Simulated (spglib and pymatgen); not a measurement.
## Mn7C3 in Pnma

Space group Pnma (No. 62); a = 4.460 Å, b = 6.811 Å, c = 11.701 Å, α = β = γ = 90.00°

```json
[
 {"atom": "Mn", "site": "8d", "symmetry": "1", "x": "0.2477", "y": "0.0669", "z": "0.0159"},
 {"atom": "Mn", "site": "8d", "symmetry": "1", "x": "0.0495", "y": "0.0640", "z": "0.8071"},
 {"atom": "Mn", "site": "4c", "symmetry": ".m.", "x": "0.2840", "y": "0.2500", "z": "0.1981"},
 {"atom": "Mn", "site": "4c", "symmetry": ".m.", "x": "0.2841", "y": "0.2500", "z": "0.4090"},
 {"atom": "Mn", "site": "4c", "symmetry": ".m.", "x": "0.0697", "y": "0.2500", "z": "0.6270"},
 {"atom": "C", "site": "8d", "symmetry": "1", "x": "0.0455", "y": "0.0278", "z": "0.3538"},
 {"atom": "C", "site": "4c", "symmetry": ".m.", "x": "0.0343", "y": "0.7500", "z": "0.0627"}
]
```

Problem. Do the factor-group analysis of the Γ-point phonons.

Solution. Point group mmm, 40 atoms in the primitive cell, 120 modes. Γ = 17Ag + 13B1g + 17B2g + 13B3g + 13Au + 17B1u + 13B2u + 17B3u. Acoustic: B1u + B2u + B3u. IR active: 16B1u + 12B2u + 16B3u. Raman active: 17Ag + 13B1g + 17B2g + 13B3g. Silent: 13Au. (Labels as in phonopy's character tables, standard setting.)

Structure: Materials Project mp-21256, relaxed with DFT. By spglib and pymatgen, symprec 0.01 Å.
